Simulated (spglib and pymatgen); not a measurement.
Film: HfCuGeAs, P4/nmm, origin choice 1 (No. 129), a = b = 3.7329 Å, c = 9.4947 Å, α = β = γ = 90.00°.

Substrate: Al2O3, R-3c, hexagonal axes (No. 167), a = b = 4.8050 Å, c = 13.1162 Å, α = β = 90.00°, γ = 120.00°; face (110).

Problem. Find a small coincidence cell for low-index faces of HfCuGeAs on Al2O3 (110), and its misfit.

Solution. This is not unique; one that fits is lattice matching after Zur and McGill, cells up to 250 Å², about 3 % in length and 1 % in angle, strain as put on the film; geometry alone, chemistry at the interface ignored.

| film face | film meshes | substrate meshes | area (Å²) | side 1 (Å) | side 2 (Å) | angle (°) | strain 1 (%) | strain 2 (%) |
|---|---|---|---|---|---|---|---|---|
| (001) | none | – | – | – | – | – | – | – |
| (100) | 6 | 6 | 218.3 | 10.36 | 21.19 | 84.2 | +1.5 | +1.2 |
| (110) | none | – | – | – | – | – | – | – |
| (101) | none | – | – | – | – | – | – | – |

Al2O3: Structure: Materials Project mp-1143, relaxed with DFT.

Structure: Materials Project mp-1080723, relaxed with DFT. By spglib and pymatgen, symprec 0.01 Å.
